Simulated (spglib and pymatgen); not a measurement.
## Dy$_{2}$Tl: one structure

Input:

```
Dy2Tl
1.0
    5.36996     0.00000     0.00000
   -2.68498     4.65052     0.00000
    0.00000     0.00000     6.68060
Dy Tl
4 2
Cartesian
  0.00000   0.00000   0.00000
  0.00000   0.00000   3.34030
  0.00000   3.10035   5.01045
  2.68498   1.55017   1.67015
  0.00000   3.10035   1.67015
  2.68498   1.55017   5.01045
```

Question: What is the symmetry of this crystal? Give space group, standard cell and sites.

Answer: Hexagonal, point group 6/mmm, Pearson symbol hP6; the primitive cell holds 6 atoms. Sites, in one of the equivalent choices of origin:

Space group P6₃/mmc (No. 194); a = 5.3700 Å, b = 5.3700 Å, c = 6.6806 Å, α = 90.00°, β = 90.00°, γ = 120.00°

```csv
atom,site,symmetry,x,y,z
Dy,2a,-3m.,0.0000,0.0000,0.0000
Dy,2d,-6m2,0.6667,0.3333,0.2500
Tl,2c,-6m2,0.3333,0.6667,0.2500
```

Structure: Materials Project mp-30625, relaxed with DFT. (spglib and pymatgen; tolerance 0.01 Å.)
